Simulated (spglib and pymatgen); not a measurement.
Simulated powder pattern, Cu Kα, λ = 1.54184 Å (kinematic, ideal powder, no thermal factors, no anomalous dispersion; the 14 strongest lines at most, above 1 %, up to 2θ = 90°):

```csv
2θ (°),I/Imax (%)
33.41,100
34.22,93
34.22,43
34.93,85
35.22,45
40.08,19
40.88,33
43.24,80
43.43,76
56.42,20
57.10,22
61.16,19
65.67,26
74.00,20
```

Task: Pick the candidate that matches the pattern.
A. Y(NiGe)2, I4/mmm (No. 139), a = b = 4.0470 Å, c = 9.7028 Å, α = β = γ = 90.00°
B. YCoGe2, Cmcm (No. 63), a = 4.1346 Å, b = 16.4474 Å, c = 4.1171 Å, α = β = γ = 90.00°
C. Y3(CoGe2)2, C2/m (No. 12), a = 10.6186 Å, b = 4.1675 Å, c = 8.0294 Å, α = γ = 90.00°, β = 107.79°
D. Y(GeRh)2, I4/mmm (No. 139), a = b = 4.1110 Å, c = 10.3030 Å, α = β = γ = 90.00°

Result: C, Y3(CoGe2)2, C2/m (No. 12), a = 10.6186 Å, b = 4.1675 Å, c = 8.0294 Å, α = γ = 90.00°, β = 107.79°

Other candidates: Y(GeRh)2, DFT-relaxed, Materials Project mp-4889; YCoGe2, DFT-relaxed, Materials Project mp-1078645; Y(NiGe)2, DFT-relaxed, Materials Project mp-5109.

Coordinates from mp-1101075 of the Materials Project (computed, not measured). (spglib and pymatgen; tolerance 0.01 Å.)
